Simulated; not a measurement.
Band structure of CsYbBr3 (P1, 5 atoms in the cell).

```
CsYbBr3
1.0
    5.73731     0.00000     0.00000
    0.00000     5.73731     0.00000
    0.00000     0.00000     5.73731
Cs Yb Br
1 1 3
Cartesian
  0.00232   0.00797  -0.00068
  2.87183   2.86654   2.84261
 -0.00046   2.86923   2.88668
  2.87553   0.00457   2.88358
  2.85674   2.85766  -0.00624
```

Method of the run: PBEsol, PAW files made with PBE (plane waves).

Settings: kpoints.mp_grid.grid = 3 3 3; hamiltonian.xc = pbesol; hamiltonian.pseudopotentials = {kind: paw} (an earlier, softer set of the program's PAW files); scf.occupations.method = fermi_dirac; scf.occupations.width = 0.02 eV; kpoints.band_path.npoints = 8.

The starting cell comes from a database of computed structures (which also holds hypothetical and non-ambient phases and stackings), without a prior relaxation at this level. Its atoms were displaced at random from the sites of space group no. 221. Spin-orbit coupling is off. The f electrons are in the valence without U or exact exchange, which can misplace them near the Fermi level. Spin-orbit terms, which matter for f shells, are left out.

**Question.** Predict the gap along the standard path and the places of the band edges.

**Answer.** The gap along the path is 0.40 eV, direct at Γ to within 0.01 eV.

Levels in eV from the top of the valence band on the path, bands 24 to 31:
```csv
point,24,25,26,27,28,29,30,31
Γ,-0.05,0.00,0.00,0.00,0.40,1.18,1.18,1.18
X,-0.07,-0.05,-0.02,-0.02,1.47,1.87,2.45,2.77
M,-0.09,-0.08,-0.06,-0.06,2.64,2.78,2.79,3.32
R,-0.10,-0.10,-0.10,-0.10,2.24,2.24,2.24,2.44
```

Keys are those of the program.
